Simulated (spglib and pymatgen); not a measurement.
Space group P-3m1 (No. 164); a = 5.9733 Å, b = 5.9733 Å, c = 7.3681 Å, α = 90.00°, β = 90.00°, γ = 120.00°

```csv
atom,site,symmetry,x,y,z
Ba,2d,3m.,0.6667,0.3333,0.3323
Ba,1a,-3m.,0.0000,0.0000,0.0000
Ca,1b,-3m.,0.0000,0.0000,0.5000
Ta,2d,3m.,0.3333,0.6667,0.1683
O,6i,.m.,0.1772,0.3545,0.3132
O,3e,.2/m.,0.0000,0.5000,0.0000
```

**Question.** Decompose the zone-centre vibrations into irreducible representations and say which are IR or Raman active.

**Answer.** Point group -3m, 15 atoms in the primitive cell, 45 modes. Γ = 4A1g + A2g + 5Eg + 2A1u + 8A2u + 10Eu. Acoustic: A2u + Eu. IR active: 7A2u + 9Eu. Raman active: 4A1g + 5Eg. Silent: A2g + 2A1u. (Labels as in phonopy's character tables, standard setting.)

Coordinates from mp-1228141 of the Materials Project (computed, not measured). Worked out with spglib and pymatgen to 0.01 Å.
